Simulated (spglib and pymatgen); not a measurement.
An unreduced description of a crystal follows.

```
CELL_PARAMETERS angstrom
     -5.46307    -1.96295     6.22174
      3.98806    -5.09838    -9.74473
      9.90069    -4.46048    -4.35182
ATOMIC_POSITIONS crystal
  Au 0.05698 0.57357 0.24887
  Au 0.88549 0.57357 0.57738
  Au 0.21400 0.23059 0.24887
  Au 0.38549 0.23059 0.92036
  Au 0.71400 0.90208 0.57738
  Au 0.55698 0.90208 0.92036
  Mg 0.09968 0.23541 0.58220
  Mg 0.33532 0.90208 0.52776
  Mg 0.55643 0.62319 0.52776
  Mg 0.27754 0.90208 0.96998
  Mg 0.81472 0.90208 0.24887
  Mg 0.83532 0.18097 0.24887
  Mg 0.05643 0.18097 0.96998
  Mg 0.33797 0.52681 0.24887
  Mg 0.77754 0.62319 0.24887
  Mg 0.76635 0.56875 0.91554
  Mg 0.26635 0.56875 0.91554
  Mg 0.83797 0.90208 0.87360
  Mg 0.59968 0.23541 0.58220
  Mg 0.08851 0.90208 0.62414
  Mg 0.58851 0.27735 0.24887
  Mg 0.21324 0.52681 0.62414
  Mg 0.71324 0.27735 0.87360
  Mg 0.31472 0.90208 0.24887
```

Problem. What is the symmetry of this crystal? Give space group, standard cell and sites.

Solution. Hexagonal, point group 6mm, Pearson symbol hP24; the primitive cell holds 24 atoms. Sites, in one of the equivalent choices of origin:

Space group P6₃cm (No. 185); a = b = 8.028 Å, c = 8.509 Å, α = β = 90.00°, γ = 120.00°

```tsv
atom	site	symmetry	x	y	z
Mg	6c	..m	0.3753	0.3753	0.4259
Mg	2a	3.m	0.0000	0.0000	0.3245
Mg	4b	3..	0.3333	0.6667	0.2062
Mg	6c	..m	0.2789	0.2789	0.0827
Au	6c	..m	0.3285	0.3285	0.7537
```

Coordinates from mp-17783 of the Materials Project (computed, not measured). (spglib and pymatgen; tolerance 0.01 Å.)
